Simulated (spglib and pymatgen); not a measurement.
Simulated powder pattern, Co Kα, λ = 1.79026 Å (kinematic, ideal powder, no thermal factors, no anomalous dispersion; the 14 strongest lines at most, above 1 %, up to 2θ = 90°):

| 2θ (°) | I/Imax (%) |
|---|---|
| 19.13 | 1.9 |
| 22.12 | 19 |
| 31.49 | 100 |
| 38.82 | 32 |
| 45.13 | 39 |
| 50.82 | 12 |
| 56.07 | 37 |
| 59.80 | 1.1 |
| 65.74 | 23 |
| 70.29 | 6.5 |
| 74.71 | 19 |
| 79.05 | 10 |
| 83.32 | 7.5 |
| 87.55 | 2.6 |

Problem. Which structure gives this pattern?
A. K2LiScF6, Fm-3m (No. 225), a = b = c = 8.2896 Å, α = β = γ = 90.00°
B. Cs2KScF6, Fm-3m (No. 225), a = b = c = 9.3302 Å, α = β = γ = 90.00°
C. Cs2KScCl6, Fm-3m (No. 225), a = b = c = 11.0845 Å, α = β = γ = 90.00°
D. Cs2RbScF6, Fm-3m (No. 225), a = b = c = 9.5191 Å, α = β = γ = 90.00°

Solution. B, Cs2KScF6, Fm-3m (No. 225), a = b = c = 9.3302 Å, α = β = γ = 90.00°

Other candidates: Cs2KScCl6, DFT-relaxed, Materials Project mp-571124; Cs2RbScF6, DFT-relaxed, Materials Project mp-1111963; K2LiScF6, DFT-relaxed, Materials Project mp-1111110.

Structure: Materials Project mp-1113131, relaxed with DFT. Analysis: spglib and pymatgen, 0.01 Å.
